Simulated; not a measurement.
# A series of runs on BiF₃ (R32, 8 atoms in the cell)

```
BiF3
1.0
    3.01179     1.73886     5.08674
   -3.01179     1.73886     5.08674
    0.00000    -3.47771     5.08674
Bi F
2 6
Direct
  0.23700   0.23700   0.23700
  0.76300   0.76300   0.76300
  0.43000   0.57000   0.00000
  0.00000   0.43000   0.57000
  0.57000   0.00000   0.43000
  0.07000   0.93000   0.50000
  0.50000   0.07000   0.93000
  0.93000   0.50000   0.07000
```

Base run A: PBE, self-consistent single point.

Its settings: kpoints.mp_grid.grid = 5 5 5; hamiltonian.xc = pbe; hamiltonian.pseudopotentials = {kind: paw} (the program's default PAW files); scf.occupations.method = fermi_dirac; scf.occupations.width = 0.1 eV.

The starting cell was generated: these elements placed on a structure prototype, without a prior relaxation; it need not be a known phase or ordering of this composition. Spin-orbit coupling is off. In the base run, with a pressure of about 12 GPa the cell is away from its equilibrium volume at this level. In the base run, forces exceed 1 eV/Å. The program's pressure includes its estimate of the finite-basis (Pulay) stress.

A dash stands where there is no value to compare (another energy zero or no entropy term, no result, no spin, no clean gap, or a mesh too coarse for one). 

Runs:
- B: hamiltonian.dispersion: default → d3bj [PBE-D3BJ]
- C: hamiltonian.dispersion: default → d3bjatm [PBE-D3BJ-ATM]
- D: hamiltonian.xc: pbe → rpbe; hamiltonian.dispersion: default → d3bjatm [RPBE-D3BJ-ATM]
- E: hamiltonian.dispersion: default → d4 [PBE-D4]
- F: hamiltonian.xc: pbe → rpbe; hamiltonian.dispersion: default → d4 [RPBE-D4]

| run | pressure (GPa) | largest force (eV/Å) | gap on the mesh (eV) | dispersion energy (eV/atom) |
|---|---|---|---|---|
| A | 12.45 | 4.756 | 3.035 | – |
| B | 11.49 | 4.762 | 3.035 | -0.106 |
| C | 11.56 | 4.762 | 3.035 | -0.102 |
| D | 11.24 | 4.692 | 3.128 | -0.378 |
| E | 11.33 | 4.760 | 3.035 | -0.128 |
| F | 12.60 | 4.810 | 3.128 | -0.256 |

Run B against A: The pressure goes from 12.45 to 11.49 GPa, the largest force moves little (4.756 to 4.762 eV/Å) and the gap on the mesh stays at 3.035 eV.

Run F against A: The pressure goes from 12.45 to 12.60 GPa, the largest force goes from 4.756 to 4.810 eV/Å and the gap on the mesh goes from 3.035 to 3.128 eV.

Keys are those of the program.
